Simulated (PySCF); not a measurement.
Gas-phase reaction: 2 TiCl4 + 2 HCl + 2 HO2 → 2 TiCl2(OH)2 + 3 Cl2

Computed with PySCF and rigid-rotor harmonic-oscillator thermochemistry at 1 bar. † marks an energy on the PBE0/def2-TZVP geometry and frequencies; other levels use their own. CCSD(T) freezes the core. 6-31G* has spherical d functions here. Open shells (unrestricted): HO2 (multiplicity 2); the rest are closed-shell singlets. B3LYP is the form with VWN-RPA correlation. TiCl2(OH)2: computed as isolated molecules; such fragments, hydroxides, amides, oligomers or adducts are transient or little studied in the gas. CCSD(T) isn't extrapolated to the basis-set limit. The harmonic model lacks anharmonicity and excited electronic states, which grow with temperature; levels with a mode under 35 cm⁻¹ are left out. Soft modes under 120 cm⁻¹ make the harmonic entropy rough for TiCl4, TiCl2(OH)2. Warning, large T1 diagnostic: TiCl4, TiCl2(OH)2 (CCSD(T)/def2-SVP†).

```tsv
level	ΔE electronic, kJ	ΔH°(298 K), kJ	ΔS°(298 K), J/K	ΔG°(2500 K), kJ
B3LYP/6-31G*	-331	-318	-109	-116
B3LYP/def2-TZVP†	-356	-343	-105	-152
BLYP/def2-TZVP†	-341	-329	-105	-137
CCSD(T)/def2-SVP†	-298	-286	-105	-94
HF/6-31G*	-283	-272	-110	-67
PBE0/def2-SVP†	-291	-278	-105	-87
PBE0/def2-TZVP	-346	-333	-105	-142
r2SCAN/def2-TZVP†	-321	-308	-105	-117
LDA/def2-TZVP†	-421	-409	-105	-217
ωB97M-V/def2-TZVP†	-387	-374	-105	-183
```
ΔH° is lowest at LDA/def2-TZVP† and highest at HF/6-31G*. No reference value is set beside these.
